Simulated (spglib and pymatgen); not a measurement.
Film: La(MnAl2)4, I4/mmm (No. 139), a = b = 8.9225 Å, c = 5.2050 Å, α = β = γ = 90.00°.

Substrate: SrTiO3, Pm-3m (No. 221), a = b = c = 3.9127 Å, α = β = γ = 90.00°; face (001).

Find a small coincidence cell for low-index faces of La(MnAl2)4 on SrTiO3 (001), and its misfit.

One answer among several that fit: lattice matching after Zur and McGill, cells up to 250 Å², about 3 % in length and 1 % in angle, strain as put on the film; geometry alone, chemistry at the interface ignored.

```csv
film face,film meshes,substrate meshes,area (Å²),side 1 (Å),side 2 (Å),angle (°),strain 1 (%),strain 2 (%)
(001),1,5,76.5,8.75,8.75,90.0,-1.9,-1.9
(100),5,15,229.6,8.75,26.25,90.0,-1.9,+0.9
(110),7,15,229.6,12.37,19.56,71.6,-1.9,+1.5
(101),none,–,–,–,–,–,–,–
```

SrTiO3: Coordinates from mp-5229 of the Materials Project (computed, not measured).

Structure: Materials Project mp-1103819, relaxed with DFT. (spglib and pymatgen; tolerance 0.01 Å.)
